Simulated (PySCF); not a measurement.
Gas-phase reaction: 3 TeF4 + 2 NF3 ⇌ 3 TeF6 + N2

Computed with PySCF and rigid-rotor harmonic-oscillator thermochemistry at 1 bar. † marks an energy on the PBE0/def2-TZVP geometry and frequencies; other levels use their own. All species are closed-shell singlets. Te: scalar-relativistic def2 core potential, no spin-orbit coupling. The harmonic model lacks anharmonicity and excited electronic states, which grow with temperature; levels with a mode under 35 cm⁻¹ are left out.

| level | ΔE electronic, kJ | ΔH°(298 K), kJ | ΔS°(298 K), J/K | ΔG°(1200 K), kJ |
|---|---|---|---|---|
| BLYP/def2-TZVP† | -745 | -735 | -302 | -390 |
| PBE/def2-SVP | -676 | -666 | -297 | -327 |
| r2SCAN/def2-TZVP† | -960 | -950 | -302 | -604 |
| LDA/def2-TZVP† | -812 | -802 | -302 | -456 |
| ωB97M-V/def2-TZVP† | -966 | -956 | -302 | -611 |
ΔH° is lowest at ωB97M-V/def2-TZVP† and highest at PBE/def2-SVP. No reference value is set beside these.
